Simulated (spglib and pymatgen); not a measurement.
V$_{2}$(OF)$_{3}$: triclinic, a = 5.1853 Å, b = 5.2495 Å, c = 5.3488 Å, α = 60.81°, β = 89.77°, γ = 60.57°.

Task: Compute d for (-1 3 -2) and (311) and their interplanar angle.

Result: d(-1 3 -2) = 0.803 Å, d(311) = 1.519 Å, angle between normals 125.7°; both lie in the zone [1 -1 -2].

Task: Give the spacings of the planes (2 1 -1) and (-2 1 2) and the angle between them.

Result: d(2 1 -1) = 2.232 Å, d(-2 1 2) = 1.656 Å, angle between normals 133.0°; both lie in the zone [3 -2 4].

Task: Compute d for (0 3 -1) and (1 -1 0) and their interplanar angle.

Result: d(0 3 -1) = 1.070 Å, d(1 -1 0) = 2.280 Å, angle between normals 151.6°; both lie in the zone [-1 -1 -3].

Structure: Materials Project mp-754270, relaxed with DFT. By spglib and pymatgen, symprec 0.01 Å.
